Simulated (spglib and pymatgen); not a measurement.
Simulated powder pattern, Fe Kα, λ = 1.93735 Å (kinematic, ideal powder, no thermal factors, no anomalous dispersion; the 14 strongest lines at most, above 1 %, up to 2θ = 90°):

```json
[
 {"2θ (°)": "31.71", "I/Imax (%)": "38"},
 {"2θ (°)": "33.34", "I/Imax (%)": "32"},
 {"2θ (°)": "35.95", "I/Imax (%)": "100"},
 {"2θ (°)": "46.68", "I/Imax (%)": "64"},
 {"2θ (°)": "56.49", "I/Imax (%)": "70"},
 {"2θ (°)": "61.29", "I/Imax (%)": "52"},
 {"2θ (°)": "66.25", "I/Imax (%)": "4.9"},
 {"2θ (°)": "67.20", "I/Imax (%)": "27"},
 {"2θ (°)": "68.80", "I/Imax (%)": "16"},
 {"2θ (°)": "70.01", "I/Imax (%)": "3.5"},
 {"2θ (°)": "76.22", "I/Imax (%)": "16"},
 {"2θ (°)": "78.90", "I/Imax (%)": "1.6"},
 {"2θ (°)": "79.53", "I/Imax (%)": "2.4"},
 {"2θ (°)": "88.14", "I/Imax (%)": "20"}
]
```

### Question
Which structure gives this pattern?
(A) MgGeAs2, I-42d (No. 122), a = b = 5.9590 Å, c = 11.1065 Å, α = β = γ = 90.00°
(B) Mg(AlGe)2, P-3m1 (No. 164), a = b = 4.0936 Å, c = 6.7541 Å, α = β = 90.00°, γ = 120.00°
(C) MgCoGe, P4/nmm, origin choice 1 (No. 129), a = b = 3.8597 Å, c = 6.1075 Å, α = β = γ = 90.00°
(D) Mg(AlC)2, P-3m1 (No. 164), a = b = 3.3906 Å, c = 5.8237 Å, α = β = 90.00°, γ = 120.00°

### Answer
B, Mg(AlGe)2, P-3m1 (No. 164), a = b = 4.0936 Å, c = 6.7541 Å, α = β = 90.00°, γ = 120.00°

Other candidates: Mg(AlC)2, DFT-relaxed, Materials Project mp-9514; MgGeAs2, DFT-relaxed, Materials Project mp-1016200; MgCoGe, DFT-relaxed, Materials Project mp-1018808.

Coordinates from mp-1232292 of the Materials Project (computed, not measured). Worked out with spglib and pymatgen to 0.01 Å.
